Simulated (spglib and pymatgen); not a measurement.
Simulated powder pattern, Fe Kα, λ = 1.93735 Å (kinematic, ideal powder, no thermal factors, no anomalous dispersion; the 14 strongest lines at most, above 1 %, up to 2θ = 90°):

```tsv
2θ (°)	I/Imax (%)
37.38	19
39.65	20
42.56	30
49.64	29
49.90	9.5
50.11	100
51.75	24
53.76	8.1
55.00	25
55.08	11
57.91	8.2
77.04	7.8
79.72	8.8
83.42	24
```

Q: To which candidate does the pattern belong?
A) Rh2Se3, Pbcn (No. 60), a = 8.9587 Å, b = 6.3347 Å, c = 6.4689 Å, α = β = γ = 90.00°
B) La2Rh7, R-3m, hexagonal axes (No. 166), a = b = 5.3384 Å, c = 39.9513 Å, α = β = 90.00°, γ = 120.00°
C) Si4Rh3, Pnma (No. 62), a = 18.8317 Å, b = 3.6224 Å, c = 5.8281 Å, α = β = γ = 90.00°
D) Rh4Pb5, Fmmm (No. 69), a = 5.7827 Å, b = 9.8986 Å, c = 26.7603 Å, α = β = γ = 90.00°

A: B, La2Rh7, R-3m, hexagonal axes (No. 166), a = b = 5.3384 Å, c = 39.9513 Å, α = β = 90.00°, γ = 120.00°

Other candidates: Si4Rh3, DFT-relaxed, Materials Project mp-540791; Rh4Pb5, DFT-relaxed, Materials Project mp-569678; Rh2Se3, DFT-relaxed, Materials Project mp-1105666.

Coordinates from mp-1190346 of the Materials Project (computed, not measured). (spglib and pymatgen; tolerance 0.01 Å.)
